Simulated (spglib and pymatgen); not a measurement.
Space group C2/m (No. 12); a = 8.7827 Å, b = 5.6764 Å, c = 8.1075 Å, α = γ = 90.00°, β = 92.62°

```json
[
 {"atom": "Ba", "site": "2c", "symmetry": "2/m", "x": "0.5000", "y": "0.5000", "z": "0.5000"},
 {"atom": "Zr", "site": "2a", "symmetry": "2/m", "x": "0.0000", "y": "0.0000", "z": "0.0000"},
 {"atom": "As", "site": "4i", "symmetry": "m", "x": "0.3649", "y": "0.0000", "z": "0.2167"},
 {"atom": "O", "site": "4i", "symmetry": "m", "x": "0.2995", "y": "0.0000", "z": "0.4092"},
 {"atom": "O", "site": "8j", "symmetry": "1", "x": "0.4772", "y": "0.2487", "z": "0.1937"},
 {"atom": "O", "site": "4i", "symmetry": "m", "x": "0.2323", "y": "0.0000", "z": "0.0550"}
]
```

Which reflections appear in the electron diffraction pattern down [001]?

one of each Friedel pair, out to 0.68 1/Å (kinematic intensities, thin crystal, no double diffraction; above 0.5 % of the strongest):

```csv
hkl,g (1/Å),d (Å),I (%)
110,0.210,4.766,25
1 -1 0,0.210,4.766,25
200,0.228,4.387,63
020,0.352,2.838,100
310,0.385,2.600,86
3 -1 0,0.385,2.600,86
400,0.456,2.193,25
130,0.541,1.850,4.3
1 -3 0,0.541,1.850,4.3
420,0.576,1.736,0.7
4 -2 0,0.576,1.736,0.7
510,0.597,1.676,18
5 -1 0,0.597,1.676,18
330,0.629,1.589,34
3 -3 0,0.629,1.589,34
600,0.684,1.462,21
```

Coordinates from mp-1214231 of the Materials Project (computed, not measured). (spglib and pymatgen; tolerance 0.01 Å.)
